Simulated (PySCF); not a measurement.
Gas-phase reaction: SiH2(NH2)2 ⇌ H2SiNH + 2 H + NH

Energies from PySCF (xtb for GFN2), thermal terms from the rigid-rotor harmonic-oscillator model, ideal gas at 1 bar. † marks an energy on the PBE0/def2-TZVP geometry and frequencies; other levels use their own. MP2 and CCSD(T) freeze the core. Open shells (unrestricted): H (multiplicity 2), NH (multiplicity 3); the rest are closed-shell singlets. GFN2 has no spin-polarisation term. No R ln 2 is added for the mirror-image form of SiH2(NH2)2. SiH2(NH2)2, H2SiNH: computed as isolated molecules; such fragments, hydroxides, amides, oligomers or adducts are transient or little studied in the gas. MP2 isn't extrapolated to the basis-set limit; its ΔH°(298 K) is 1040.8 kJ in def2-SVP and 1096.3 kJ in def2-TZVPP. CCSD(T) isn't extrapolated to the basis-set limit; its ΔH°(298 K) is 1029.8 kJ in def2-SVP and 1083.5 kJ in def2-TZVPP. The harmonic model lacks anharmonicity and excited electronic states, which grow with temperature; levels with a mode under 35 cm⁻¹ are left out. Internal rotation in SiH2(NH2)2 is treated as a harmonic vibration of one conformer, which makes the entropy rough.

ΔH° and ΔS° at 298 K: BLYP/def2-TZVP† 1050 kJ, 366 J/K; CCSD(T)/def2-TZVPP† 1083 kJ, 366 J/K; GFN2-xTB 1253 kJ, 368 J/K; HF/def2-TZVP† 855 kJ, 366 J/K; M06-2X/def2-TZVP† 1114 kJ, 366 J/K; MP2/def2-SVP† 1041 kJ, 366 J/K.

### Question
With the heat capacities included, give log10 K (1 bar) at 500, 800, 1000, 1200, 2500 K from BLYP/def2-TZVP†, CCSD(T)/def2-TZVPP†, GFN2-xTB, HF/def2-TZVP†, M06-2X/def2-TZVP†, MP2/def2-SVP†.

### Answer
```tsv
T (K)	BLYP/def2-TZVP†	CCSD(T)/def2-TZVPP†	GFN2-xTB	HF/def2-TZVP†	M06-2X/def2-TZVP†	MP2/def2-SVP†
500	-90.4	-93.9	-111.5	-70.0	-97.1	-89.4
800	-49.0	-51.2	-62.1	-36.3	-53.2	-48.4
1000	-35.2	-36.9	-45.6	-25.0	-38.5	-34.7
1200	-25.9	-27.4	-34.7	-17.4	-28.7	-25.5
2500	-2.0	-2.7	-6.2	2.1	-3.4	-1.8
```
